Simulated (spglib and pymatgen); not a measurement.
Film: ScGaPt, Pnma (No. 62), a = 6.3460 Å, b = 4.3434 Å, c = 7.5251 Å, α = β = γ = 90.00°.

Substrate: InP, F-43m (No. 216), a = b = c = 5.9039 Å, α = β = γ = 90.00°; face (001).

Q: Find a small coincidence cell for low-index faces of ScGaPt on InP (001), and its misfit.

A: This is not unique; one that fits is lattice matching after Zur and McGill, cells up to 250 Å², about 3 % in length and 1 % in angle, strain as put on the film; geometry alone, chemistry at the interface ignored.

| film face | film meshes | substrate meshes | area (Å²) | side 1 (Å) | side 2 (Å) | angle (°) | strain 1 (%) | strain 2 (%) |
|---|---|---|---|---|---|---|---|---|
| (100) | none | – | – | – | – | – | – | – |
| (010) | none | – | – | – | – | – | – | – |
| (001) | none | – | – | – | – | – | – | – |
| (110) | 4 | 13 | 226.6 | 15.05 | 15.05 | 90.0 | +0.0 | -2.1 |

InP: Coordinates from mp-20351 of the Materials Project (computed, not measured).

Structure: Materials Project mp-1102184, relaxed with DFT. By spglib and pymatgen, symprec 0.01 Å.
